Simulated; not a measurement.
Worked example: self-consistent single point of the (100) slab of YN (cut from a parent of space group no. 225; 8 atoms in the cell) in the unnamed code.

Computed with PBE (plane waves, PAW; the unnamed code).

```yaml
crystal:
  lattice:
    - [3.43343, 0.00000, 0.00000]
    - [-3.43343, 3.43343, 0.00000]
    - [0.00000, 0.00000, 21.28339]
  atoms:
    - { symbol: N, position: [0.00000, 0.00000, 0.32889] }
    - { symbol: N, position: [0.00000, 0.50000, 0.44296] }
    - { symbol: N, position: [0.00000, 0.00000, 0.55703] }
    - { symbol: N, position: [0.00000, 0.50000, 0.67110] }
    - { symbol: Y, position: [0.00000, 0.00000, 0.44296] }
    - { symbol: Y, position: [0.00000, 0.50000, 0.32889] }
    - { symbol: Y, position: [0.00000, 0.00000, 0.67110] }
    - { symbol: Y, position: [0.00000, 0.50000, 0.55703] }
```

Reference input (self-consistent single point, DFT, PBE, plane waves, default PAW files): basis.ecutwfc = 420 eV; kpoints.mp_grid.grid = 9 9 1; hamiltonian.xc = pbe; hamiltonian.pseudopotentials = {kind: paw} (the program's default PAW files); scf.occupations.method = fermi_dirac; scf.occupations.width = 0.01 eV. This run's input differs from it in these lines:

Input for the unnamed code:
```diff
@@ -16,3 +16,3 @@
 basis:
-  ecutwfc: 420.0
+  ecutwfc: 630.0
 kpoints:
```

Output (repeated stretches shortened):

```
SCF iter   1: F=—  HF=-16942.875147 eV  |F-HF|=—  |Δ(HF+E_count)|=         —  Δρ=1.71e-3  dr2=9.96e-2  ethr=1.77e-3  ⟨swp⟩=14.8  Hψ=3417  notcnv=0  defer=2
all-band conjugate gradients solve this SCF's bands
preconditioner: auto → Resta (q_TF=auto, 2.173 Å⁻¹)
SCF iter   2: F=—  HF=-16942.867199 eV  |F-HF|=—  |Δ(HF+E_count)|=   7.95e-3  Δρ=2.11e-3  dr2=3.36e-2  ethr=1.56e-4  ⟨swp⟩=3.9  Hψ=1039  notcnv=0  defer=45
   [... lines left out ...]
SCF iter   7: F=—  HF=-16942.862853 eV  |F-HF|=—  |Δ(HF+E_count)|=   2.36e-6  Δρ=1.40e-5  dr2=4.22e-7  ethr=6.91e-9  ⟨swp⟩=2.7  Hψ=968  notcnv=0  defer=45
SCF iter   8: F=-16942.862854 eV  HF=-16942.862854 eV  |F-HF|=4.29e-8  |Δ(HF+E_count)|=   4.76e-7  Δρ=3.81e-6  dr2=3.23e-8  ethr=1.56e-10  ⟨swp⟩=17.2  Hψ=3024  notcnv=0
the search or the solves at the SCF's close seem to have found levels that the self-consistency loop had missed (the run counts 1) …
SCF 1 converged in 8 iterations: F = -16942.862854 eV  dr2 = 3.23e-8
Free energy (F): -16942.862854 eV
Internal energy: -16942.862853 eV  (E = F + TS)
E sigma→0 (E₀):  -16942.862854 eV
Entropy (-TS):   -0.000000 eV (-0.000 meV/atom)
Fermi energy:    4.066998 eV
--- Forces (eV/Å), atoms counted from 1 ---
  atom   1  N      0.00000000     0.00000000     0.42289816
  atom   2  N      0.00000000     0.00000000    -0.34972399
  atom   3  N      0.00000000     0.00000000     0.34972399
  atom   4  N      0.00000000     0.00000000    -0.42289816
  atom   5  Y      0.00000000     0.00000000    -0.26238629
  atom   6  Y      0.00000000     0.00000000    -0.11800128
  atom   7  Y      0.00000000     0.00000000     0.11800128
  atom   8  Y      0.00000000     0.00000000     0.26238629
--- Stress (GPa, compression-positive) ---
       -0.601709       0.000000       0.000000
        0.000000      -0.601709       0.000000
        0.000000       0.000000      -0.469706
  P = ⅓ Tr σ = -0.5577 GPa (-5.577 kbar)
  The stress holds the Pulay correction. Without it, at fixed plane waves, as pw.x and ABINIT print it: P = -0.5602 GPa
```

The run converged in 8 iterations. Against the reference run the free energy goes down by 2.3 meV/atom, the largest force hardly changes (0.424 to 0.423 eV/Å) and the gap on the mesh stays at 0.200 eV.

The starting cell has typed, rounded lattice constants, without a prior relaxation at this level. The slab is cut from that crystal, and its faces are unrelaxed. Its lattice was rescaled by up to half a per cent. Spin polarisation is off, though cut faces can carry moments; a gap of a slab can lie between surface states.
